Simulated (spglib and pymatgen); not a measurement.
```cif
data_B4Br4Mg8N8
_chemical_formula_sum 'Mg8 B4 Br4 N8'
_space_group_name_H-M_alt 'C2/c'
_space_group_IT_number 15
_space_group_name_Hall '-C 2yc'
_cell_length_a 9.20677
_cell_length_b 6.69005
_cell_length_c 6.56605
_cell_angle_alpha 90.000
_cell_angle_beta 109.533
_cell_angle_gamma 90.000
loop_
_atom_site_label
_atom_site_type_symbol
_atom_site_symmetry_multiplicity
_atom_site_Wyckoff_symbol
_atom_site_fract_x
_atom_site_fract_y
_atom_site_fract_z
_atom_site_occupancy
Mg1 Mg 8 f 0.25857 0.39710 0.33792 1
B1 B 4 e 0.00000 0.11527 0.25000 1
Br1 Br 4 e 0.00000 0.63076 0.25000 1
N1 N 8 f 0.15511 0.11379 0.31962 1
```

Task: Decompose the zone-centre vibrations into irreducible representations and say which are IR or Raman active.

Result: Point group 2/m, 12 atoms in the primitive cell, 36 modes. Γ = 8Ag + 10Bg + 8Au + 10Bu. Acoustic: Au + 2Bu. IR active: 7Au + 8Bu. Raman active: 8Ag + 10Bg. Silent: none. (Labels as in phonopy's character tables, standard setting.)

The structure is the DFT-relaxed one (GGA, GGA+U or r2SCAN) of Materials Project entry mp-1102794. By spglib and pymatgen, symprec 0.01 Å.
